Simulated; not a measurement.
# Squeezing and shearing random alloy of the wurtzite AlN-BN line, x = 0.2222 (72 atoms), part 2 of 3

How stiff is random alloy of the wurtzite AlN-BN line, x = 0.2222 (72 atoms), and how do its levels respond to strain?

Kohn-Sham DFT, PBE, PAW (set soft_2), plane waves.

The cell: 28 Al, 36 N and 8 B. The Brillouin zone is sampled at Γ only.

So far. Step 2 (Single point at the start): The r.m.s. force at the start is 1.4 eV/Å. Step 3 (Cell and atoms relaxed): The relaxation converged after 14 steps, with a largest force component of 0.0096 eV/Å.

## 4. Single point at the relaxed geometry

The electronic structure is read at the final geometry, in a run of its own.

Input file input.yaml:

```yaml
crystal:
  lattice:
    - [9.16253, 0.08894, -0.08225]
    - [-4.50424, 7.83723, -0.01102]
    - [-0.08844, -0.06475, 9.62584]
  atoms:
    - { symbol: Al, position: [0.98503, 0.99692, 0.00333] }
    - { symbol: "N", position: [0.11575, 0.22233, 0.0608] }
    - { symbol: Al, position: [0.1093, 0.21534, 0.25796] }
    - { symbol: "N", position: [0.00503, 0.98574, 0.31037] }
    - { symbol: Al, position: [0.99637, 0.99447, 0.5076] }
    - { symbol: "N", position: [0.09822, 0.23443, 0.54922] }
    [... 60 atom lines left out ...]
    - { symbol: Al, position: [0.77813, 0.89175, 0.25273] }
    - { symbol: "N", position: [0.67277, 0.67311, 0.33056] }
    - { symbol: B, position: [0.67352, 0.67475, 0.50153] }
    - { symbol: "N", position: [0.76931, 0.86737, 0.57373] }
    - { symbol: B, position: [0.77721, 0.88203, 0.75034] }
    - { symbol: "N", position: [0.67911, 0.6937, 0.80556] }
kpoints:
  mp_grid: { grid: [1, 1, 1] }
hamiltonian:
  xc: pbe
scf:
  occupations: { method: fixed }
output:
  forces: true
  stress: true
  populations: true
  dos:
    method: { smearing: { sigma: 0.08 } }
    de: 0.1
    projected: { site_lists: { Al: [Al], B: [B], "N": ["N"] } }
  eigenvalues: true
  write_density: true
  write_potential: true
  volumetric_format: npy
```

Launch:

```console
$ dft run input.yaml --threads 4 --pin off --max-ram 8192MiB --backend cpu --events-out ev --progress --plain --runs-dir out
```

Numbers of over 12 decimals in the logs are rounded to 6 here.

The program printed:

```text
[...]
Crystal: 72 atoms, lattice volume = 694.989 Å³
Basis set: ecut = 420 eV, 13575 PW (Γ), exchange–correlation on 128×128×144 points (8 copies of the dense FFT grid, shifted against one another)
Bands: 216, of which v1, the nominal top of the filled ones, is band 144 counted from 1 (143 counted from 0)
Symmetry: 1 space group operations
[...]
k-points: 1
[...]
SCF iter   1: F=—  HF=-30201.479256 eV  |F-HF|=—  |Δ(HF+E_count)|=         —  Δρ=4.76e-3  dr2=2.13e-1  ethr=1.77e-3  ⟨swp⟩=4.0  Hψ=790  notcnv=0  defer=67
[...]
SCF iter   8: F=-30201.428637 eV  HF=-30201.428637 eV  |F-HF|=9.30e-9  |Δ(HF+E_count)|=   2.92e-8  Δρ=3.19e-6  dr2=5.98e-8  ethr=3.47e-11  ⟨swp⟩=20.0  Hψ=1948  notcnv=0
SCF 1 converged in 8 iterations: F = -30201.428637 eV  dr2 = 5.98e-8
[...]
SCF converged after 8 iterations
Free energy (F): -30201.428637 eV
[...]
Internal energy: -30201.428637 eV  (E = F + TS)
E sigma→0 (E₀):  -30201.428637 eV
Fermi energy:    8.149035 eV
[...]
--- Forces (eV/Å), atoms counted from 1 ---
  atom   1  Al     0.00708495    -0.00115816    -0.00251049
  atom   2  N     -0.00220634    -0.00228073    -0.00081832
  atom   3  Al     0.00195573     0.00185863     0.00212605
  atom   4  N      0.00104463     0.00226148     0.00002216
  atom   5  Al     0.00464379    -0.00262442    -0.00140282
  atom   6  N     -0.00417474    -0.00267534    -0.00089161
  atom   7  Al     0.00149754     0.00028824     0.00181434
  atom   8  N     -0.00530229     0.00260064     0.00392706
  atom   9  Al     0.00403030     0.00323909    -0.00655389
  atom  10  N     -0.00411118     0.00020466    -0.00093762
  atom  11  Al     0.00751305     0.00504799    -0.00450968
  atom  12  N      0.00271651    -0.00193529     0.00141519
  atom  13  B      0.00854977     0.00204606     0.00309506
  atom  14  N     -0.00548924    -0.00431381    -0.00372533
[...]
atom  71  B      0.00376381     0.00193115     0.00087432
  atom  72  N     -0.00093930    -0.00245901     0.00093516
  max |Σ_I F_I| component: 1.67e-4 eV/Å
--- Stress (GPa, compression-positive) ---
        0.028303      -0.004958      -0.004724
       -0.004983       0.031485      -0.000181
       -0.004724      -0.000215       0.010592
  P = ⅓ Tr σ = 0.0235 GPa (0.235 kbar)
--- Band table (eV) ---
[...]
--- Löwdin populations: 72 sites ---
  site symbol       q [e]
     0     Al      1.9005
     1      N      6.0558
     2     Al      1.8747
[...]
71      N      5.8542
  spilling = 0.007403 (of n_electrons = 288.000000)
```

Wall time 6.3 s (4 threads of Arm Neoverse V1, shared host); peak memory 0.8 GiB.

Numbers from this run:

- free energy: -30201.4286 eV
- free energy per atom: -419.4643 eV/atom
- SCF cycles: 8
- pressure: 0.02346 GPa
- r.m.s. force component: 0.00344 eV/Å
- longest force: 0.01142 eV/Å
- Fermi energy: 8.149 eV
- gap (highest filled to lowest empty level): 3.368 eV
- spilling of the projection: 0.007403

## 5. Volume -3 %

The relaxed cell is scaled evenly and the atoms are relaxed again; the stress at the end gives one point of P(V).

input.yaml, the sections that differ from step 4:

```yaml
crystal:
  lattice:
    - [9.06997, 0.08804, -0.08142]
    - [-4.45874, 7.75806, -0.01091]
    - [-0.08755, -0.0641, 9.5286]
  atoms:
    [... the 72 atom lines of step 4 ...]
output:
  forces: true
  eigenvalues: true
  stress: true
relax:
  f_tol: 0.05
  max_steps: 70
# kpoints, hamiltonian, scf: as in step 4
```

The program printed:

```text
Warning: output.stress: scf.convergence.dr2_threshold = 1e-7 eV (the SCF's general default) is looser than the 7.2e-9 eV advised for a printed stress (1e-10 eV for each atom of the cell: 72). What an SCF threshold leaves in a stress goes as its square root, and in the free energy as the threshold itself, and one threshold admits the most on a small cell: [...]
[...]
Crystal: 72 atoms, lattice volume = 674.139 Å³
Basis set: ecut = 420 eV, 13139 PW (Γ), exchange–correlation on 128×120×128 points (8 copies of the dense FFT grid, shifted against one another)
Bands: 216, of which v1, the nominal top of the filled ones, is band 144 counted from 1 (143 counted from 0)
Symmetry: 1 space group operations
[...]
k-points: 1
[...]
SCF iter   1: F=—  HF=-30201.035042 eV  |F-HF|=—  |Δ(HF+E_count)|=         —  Δρ=4.93e-3  dr2=2.28e-1  ethr=1.77e-3  ⟨swp⟩=4.0  Hψ=791  notcnv=0  defer=67
[...]
SCF iter   6: F=-30200.978945 eV  HF=-30200.978944 eV  |F-HF|=1.01e-6  |Δ(HF+E_count)|=   8.21e-6  Δρ=2.80e-5  dr2=3.81e-6  ethr=2.17e-8  ⟨swp⟩=16.0  Hψ=1413  notcnv=0
SCF 1 converged in 6 iterations: F = -30200.978945 eV  dr2 = 3.81e-6
[...]
relax step   1: F+E_penalty+E_count = -30200.97894530 eV  Δ(F+E_penalty+E_count) = +0.000e0 eV  max|allowed force component| = 1.643e-1 eV/Å  Δτ_max = 0.0000 Å  (6 SCF iters, dr2 threshold 6.25e-5 eV, accepted)
[...]
relax step   2: F+E_penalty+E_count = -30200.99544165 eV  Δ(F+E_penalty+E_count) = -1.650e-2 eV  max|allowed force component| = 1.753e-1 eV/Å  Δτ_max = 0.0214 Å  (7 SCF iters, accepted)
[...]
relax step   3: F+E_penalty+E_count = -30201.00807524 eV  Δ(F+E_penalty+E_count) = -1.263e-2 eV  max|allowed force component| = 7.583e-2 eV/Å  Δτ_max = 0.0313 Å  (7 SCF iters, accepted)
relax step   4: F+E_penalty+E_count = -30201.00715638 eV  Δ(F+E_penalty+E_count) = +9.189e-4 eV  max|allowed force component| = 2.008e-1 eV/Å  Δτ_max = 0.0185 Å  (7 SCF iters, rejected (line search))
[...]
relax step   5: F+E_penalty+E_count = -30201.01013209 eV  Δ(F+E_penalty+E_count) = -2.057e-3 eV  max|allowed force component| = 2.827e-2 eV/Å  Δτ_max = 0.0092 Å  (6 SCF iters, accepted)
SCF converged after 6 iterations
Free energy (F): -30201.010132 eV
[...]
Internal energy: -30201.010132 eV  (E = F + TS)
E sigma→0 (E₀):  -30201.010132 eV
Fermi energy:    8.468067 eV
[...]
--- Forces (eV/Å), atoms counted from 1 ---
  atom   1  Al     0.00779293    -0.01044334     0.01120282
  atom   2  N     -0.00603023     0.00297693    -0.00254199
  atom   3  Al     0.00137432     0.00228275    -0.00205038
  atom   4  N     -0.00586107    -0.00091464    -0.00899710
  atom   5  Al     0.00562731     0.00003623    -0.00065260
  atom   6  N     -0.00638848     0.00240937     0.00060400
  atom   7  Al    -0.00362124     0.00157386     0.00751184
  atom   8  N     -0.00282483     0.00047535    -0.00019471
  atom   9  Al     0.01208706     0.00689016    -0.00294010
  atom  10  N     -0.00329893    -0.00438069    -0.00875914
  atom  11  Al    -0.00066699    -0.00221779     0.02062870
  atom  12  N     -0.00353162    -0.00289885    -0.00377140
  atom  13  B     -0.00176420    -0.00380761     0.00349363
  atom  14  N      0.00587646     0.00131885     0.00081360
[...]
atom  71  B      0.00288385     0.00261476    -0.00018047
  atom  72  N      0.00032142    -0.00337549    -0.00198414
  max |Σ_I F_I| component: 2.48e-4 eV/Å
--- Stress (GPa, compression-positive) ---
        6.452827      -0.300810       0.162552
       -0.300836       6.809587       0.073687
        0.162551       0.073653       6.266266
  P = ⅓ Tr σ = 6.5096 GPa (65.096 kbar)
--- Band table (eV) ---
[...]
--- Relaxed structure (5 steps of the walk, 4 accepted, 0 SCFs on fresh bases) ---
  F+E_penalty+E_count = -30201.01013209 eV   max|allowed force component| = 2.827e-2 eV/Å
  atoms:
    - { symbol: Al, position: [0.985822, 0.997284, 0.0029989] }
    - { symbol: N, position: [0.115950, 0.222722, 0.060544] }
    - { symbol: Al, position: [0.109256, 0.215277, 0.257844] }
    - { symbol: N, position: [0.00563785, 0.985622, 0.309838] }
[...]
- { symbol: N, position: [0.679252, 0.693705, 0.805745] }
```

The job ended after 22 s (4 threads; peak memory 0.77 GiB).

The program notes that the SCF threshold is loose for the stress.

The relaxation converged after 5 steps, 0.0312 eV below its start, with a largest force component of 0.028 eV/Å.

Volume -3 %: the energy stands 0.419 eV above that of the reference, at a pressure of 6.51 GPa.

## 6. Volume +3 %

The relaxed cell is scaled to another volume.

Input and log are left out; they have the form of those shown for this kind of step.

Elapsed: 24 s, on 4 threads of Arm Neoverse V1, shared host; peak memory 0.83 GiB; 90 s of CPU time.

The relaxation converged after 5 steps, 0.0329 eV below its start, with a largest force component of 0.046 eV/Å.

Volume +3 %: the energy stands 0.359 eV above that of the reference, at a pressure of -5.47 GPa.

## 7. Volume -6 %

The relaxed cell is scaled to another volume.

Input and log are left out; they have the form of those shown for this kind of step.

Run time: 21 s. Hardware: 4 threads of Arm Neoverse V1, shared host; peak memory 0.75 GiB.

The relaxation converged after 5 steps, 0.136 eV below its start, with a largest force component of 0.021 eV/Å.

Volume -6 %: the energy stands 1.73 eV above that of the reference, at a pressure of 13.9 GPa.

## 8. Volume +6 %

The relaxed cell is scaled to another volume.

Input and log are left out; they have the form of those shown for this kind of step.

Run time: 41 s. Hardware: 4 threads of Arm Neoverse V1, shared host; peak memory 0.85 GiB.

The relaxation converged after 8 steps, 0.330 eV below its start, with a largest force component of 0.0093 eV/Å.

Volume +6 %: the energy stands 1.18 eV above that of the reference, at a pressure of -9.02 GPa.

## 9. Volume -10 %

The relaxed cell is scaled to another volume.

input.yaml, the sections that differ from step 5:

```yaml
crystal:
  lattice:
    - [8.84633, 0.08587, -0.07941]
    - [-4.3488, 7.56676, -0.01064]
    - [-0.08539, -0.06252, 9.29365]
  atoms:
    [... the 72 atom lines of step 4 ...]
# kpoints, hamiltonian, scf, output, relax: as in step 5
```

The program printed:

```text
[...]
Crystal: 72 atoms, lattice volume = 625.491 Å³
Basis set: ecut = 420 eV, 12259 PW (Γ), exchange–correlation on 120×120×128 points (8 copies of the dense FFT grid, shifted against one another)
Bands: 216, of which v1, the nominal top of the filled ones, is band 144 counted from 1 (143 counted from 0)
Symmetry: 1 space group operations
[...]
k-points: 1
[...]
SCF iter   1: F=—  HF=-30195.962804 eV  |F-HF|=—  |Δ(HF+E_count)|=         —  Δρ=5.43e-3  dr2=2.81e-1  ethr=1.77e-3  ⟨swp⟩=4.0  Hψ=793  notcnv=0  defer=69
[...]
SCF iter   5: F=—  HF=-30195.883918 eV  |F-HF|=—  |Δ(HF+E_count)|=   4.22e-5  Δρ=1.06e-4  dr2=6.26e-5  ethr=1.50e-7  ⟨swp⟩=2.0  Hψ=290  notcnv=0  defer=70
SCF iter   6: F=-30195.883911 eV  HF=-30195.883910 eV  |F-HF|=4.93e-7  |Δ(HF+E_count)|=   7.62e-6  Δρ=2.92e-5  dr2=3.73e-6  ethr=2.17e-8  ⟨swp⟩=18.0  Hψ=1465  notcnv=0
SCF 1 converged in 6 iterations: F = -30195.883911 eV  dr2 = 3.73e-6
[...]
relax step   1: F+E_penalty+E_count = -30195.88391094 eV  Δ(F+E_penalty+E_count) = +0.000e0 eV  max|allowed force component| = 6.194e-1 eV/Å  Δτ_max = 0.0000 Å  (6 SCF iters, dr2 threshold 6.25e-5 eV, accepted)
[...]
relax step   2: F+E_penalty+E_count = -30196.08266067 eV  Δ(F+E_penalty+E_count) = -1.987e-1 eV  max|allowed force component| = 5.708e-1 eV/Å  Δτ_max = 0.0599 Å  (5 SCF iters, dr2 threshold 2.40e-5 eV, accepted)
[...]
relax step   3: F+E_penalty+E_count = -30196.27644484 eV  Δ(F+E_penalty+E_count) = -1.938e-1 eV  max|allowed force component| = 2.146e-1 eV/Å  Δτ_max = 0.1301 Å  (6 SCF iters, dr2 threshold 2.04e-5 eV, accepted)
relax step   4: F+E_penalty+E_count = -30196.34707358 eV  Δ(F+E_penalty+E_count) = -7.063e-2 eV  max|allowed force component| = 1.954e-1 eV/Å  Δτ_max = 0.2000 Å  (7 SCF iters, dr2 threshold 6.51e-6 eV, accepted)
relax step   5: F+E_penalty+E_count = -30196.40774057 eV  Δ(F+E_penalty+E_count) = -6.067e-2 eV  max|allowed force component| = 2.953e-1 eV/Å  Δτ_max = 0.1644 Å  (7 SCF iters, dr2 threshold 5.40e-6 eV, accepted)
relax step   6: F+E_penalty+E_count = -30196.46281212 eV  Δ(F+E_penalty+E_count) = -5.507e-2 eV  max|allowed force component| = 1.908e-1 eV/Å  Δτ_max = 0.1577 Å  (5 SCF iters, dr2 threshold 7.23e-5 eV, accepted)
relax step   7: F+E_penalty+E_count = -30196.47287591 eV  Δ(F+E_penalty+E_count) = -1.006e-2 eV  max|allowed force component| = 2.341e-2 eV/Å  Δτ_max = 0.0223 Å  (4 SCF iters, dr2 threshold 1.52e-5 eV, accepted)
[...]
relax step   8: F+E_penalty+E_count = -30196.47287858 eV  Δ(F+E_penalty+E_count) = -2.674e-6 eV  max|allowed force component| = 2.329e-2 eV/Å  Δτ_max = 0.0000 Å  (4 SCF iters, accepted)
SCF converged after 4 iterations
Free energy (F): -30196.472879 eV
[...]
Internal energy: -30196.472879 eV  (E = F + TS)
E sigma→0 (E₀):  -30196.472879 eV
Fermi energy:    9.009063 eV
[...]
Σ components = -30196.472879   (vs F -30196.472879, Δ=0.00e0)
--- Forces (eV/Å), atoms counted from 1 ---
  atom   1  Al    -0.02036386     0.00191856    -0.00242520
  atom   2  N      0.00441264    -0.00200653    -0.00368490
  atom   3  Al    -0.00212040    -0.00550369    -0.00058977
  atom   4  N      0.00455656    -0.00788432     0.00170872
[...]
atom  72  N      0.00320372    -0.00245477     0.00271965
  max |Σ_I F_I| component: 1.39e-4 eV/Å
--- Stress (GPa, compression-positive) ---
       22.213367      -2.756550       2.201915
       -2.756567      24.532546       1.222230
        2.201915       1.222187      24.017796
  P = ⅓ Tr σ = 23.5879 GPa (235.879 kbar)
--- Band table (eV) ---
[...]
--- Relaxed structure (8 steps of the walk, 8 accepted, 0 SCFs on fresh bases) ---
  F+E_penalty+E_count = -30196.47287858 eV   max|allowed force component| = 2.329e-2 eV/Å
  atoms:
    - { symbol: Al, position: [0.994438, 0.998102, 0.00420417] }
    - { symbol: N, position: [0.114339, 0.224209, 0.059735] }
    - { symbol: Al, position: [0.112119, 0.218623, 0.256869] }
    - { symbol: N, position: [0.00989325, 0.984260, 0.297373] }
[...]
- { symbol: N, position: [0.677111, 0.692223, 0.804551] }
```

Wall time 36 s (4 threads); peak memory 0.74 GiB.

The relaxation converged after 8 steps, 0.589 eV below its start, with a largest force component of 0.023 eV/Å.

Volume -10 %: the energy stands 4.96 eV above that of the reference, at a pressure of 23.6 GPa.

## 10. Stretched by 1 % along x

The relaxed cell is strained along x alone, which gives the stiffness along x and its coupling to y and z.

input.yaml, the sections that differ from step 9:

```yaml
crystal:
  lattice:
    - [9.25416, 0.08894, -0.08225]
    - [-4.54928, 7.83723, -0.01102]
    - [-0.08932, -0.06475, 9.62584]
  atoms:
    [... the 72 atom lines of step 4 ...]
# kpoints, hamiltonian, scf, output, relax: as in step 9
```

The program printed:

```text
[...]
Crystal: 72 atoms, lattice volume = 701.940 Å³
Basis set: ecut = 420 eV, 13727 PW (Γ), exchange–correlation on 128×128×144 points (8 copies of the dense FFT grid, shifted against one another)
Bands: 216, of which v1, the nominal top of the filled ones, is band 144 counted from 1 (143 counted from 0)
Symmetry: 1 space group operations
[...]
k-points: 1
[...]
SCF iter   1: F=—  HF=-30201.384963 eV  |F-HF|=—  |Δ(HF+E_count)|=         —  Δρ=4.67e-3  dr2=2.05e-1  ethr=1.77e-3  ⟨swp⟩=5.0  Hψ=788  notcnv=0  defer=69
[...]
SCF iter   5: F=—  HF=-30201.337056 eV  |F-HF|=—  |Δ(HF+E_count)|=   4.70e-5  Δρ=1.09e-4  dr2=8.05e-5  ethr=1.20e-7  ⟨swp⟩=2.0  Hψ=291  notcnv=0  defer=70
SCF iter   6: F=-30201.337049 eV  HF=-30201.337048 eV  |F-HF|=1.30e-6  |Δ(HF+E_count)|=   8.18e-6  Δρ=2.71e-5  dr2=3.79e-6  ethr=2.17e-8  ⟨swp⟩=17.0  Hψ=1372  notcnv=0
SCF 1 converged in 6 iterations: F = -30201.337049 eV  dr2 = 3.79e-6
[...]
relax step   1: F+E_penalty+E_count = -30201.33704925 eV  Δ(F+E_penalty+E_count) = +0.000e0 eV  max|allowed force component| = 1.344e-1 eV/Å  Δτ_max = 0.0000 Å  (6 SCF iters, dr2 threshold 6.25e-5 eV, accepted)
[...]
relax step   2: F+E_penalty+E_count = -30201.34713617 eV  Δ(F+E_penalty+E_count) = -1.009e-2 eV  max|allowed force component| = 1.009e-1 eV/Å  Δτ_max = 0.0128 Å  (6 SCF iters, accepted)
[...]
relax step   3: F+E_penalty+E_count = -30201.35403879 eV  Δ(F+E_penalty+E_count) = -6.903e-3 eV  max|allowed force component| = 7.686e-2 eV/Å  Δτ_max = 0.0100 Å  (6 SCF iters, accepted)
relax step   4: F+E_penalty+E_count = -30201.35568696 eV  Δ(F+E_penalty+E_count) = -1.648e-3 eV  max|allowed force component| = 3.092e-2 eV/Å  Δτ_max = 0.0193 Å  (5 SCF iters, dr2 threshold 3.33e-6 eV, accepted)
[...]
relax step   5: F+E_penalty+E_count = -30201.35568726 eV  Δ(F+E_penalty+E_count) = -3.062e-7 eV  max|allowed force component| = 3.095e-2 eV/Å  Δτ_max = 0.0000 Å  (3 SCF iters, accepted)
SCF converged after 3 iterations
Free energy (F): -30201.355687 eV
[...]
Internal energy: -30201.355687 eV  (E = F + TS)
E sigma→0 (E₀):  -30201.355687 eV
Fermi energy:    8.029058 eV
[...]
Σ components = -30201.355687   (vs F -30201.355687, Δ=0.00e0)
--- Forces (eV/Å), atoms counted from 1 ---
  atom   1  Al    -0.00133924     0.00772223    -0.00048118
  atom   2  N      0.00411447    -0.00278518     0.00222336
  atom   3  Al     0.00301941    -0.00112398    -0.00000472
  atom   4  N     -0.02132300     0.01505752     0.01234303
[...]
atom  72  N      0.00111097     0.00556259    -0.00364880
  max |Σ_I F_I| component: 2.26e-5 eV/Å
--- Stress (GPa, compression-positive) ---
       -3.458579       0.117026      -0.010239
        0.117000      -1.134932      -0.020375
       -0.010239      -0.020409      -1.021091
  P = ⅓ Tr σ = -1.8715 GPa (-18.715 kbar)
--- Band table (eV) ---
[...]
--- Relaxed structure (5 steps of the walk, 5 accepted, 0 SCFs on fresh bases) ---
  F+E_penalty+E_count = -30201.35568726 eV   max|allowed force component| = 3.095e-2 eV/Å
  atoms:
    - { symbol: Al, position: [0.983749, 0.996829, 0.00322773] }
    - { symbol: N, position: [0.115531, 0.222847, 0.060575] }
    - { symbol: Al, position: [0.109717, 0.215723, 0.258222] }
    - { symbol: N, position: [0.00446456, 0.985205, 0.310371] }
[...]
- { symbol: N, position: [0.678697, 0.692999, 0.805311] }
```

Elapsed: 21 s, on 4 threads; peak memory 0.81 GiB; 80 s of CPU time.

The relaxation converged after 5 steps, 0.0186 eV below its start, with a largest force component of 0.031 eV/Å.

Stretched by 1 % along x: the energy stands 0.0729 eV above that of the reference, at a pressure of -1.87 GPa.

(Continued in part 3 of 3.)

[Logs are printed without paths, hosts, clocks, repeated set-up lines and the standing remarks that a program may print on its own settings, such as how far it seeks lower states.]

[Hosts, paths, dates, database ids (printed as entryN), source tags and the programs' standing remarks are cut or masked in the printed files.]
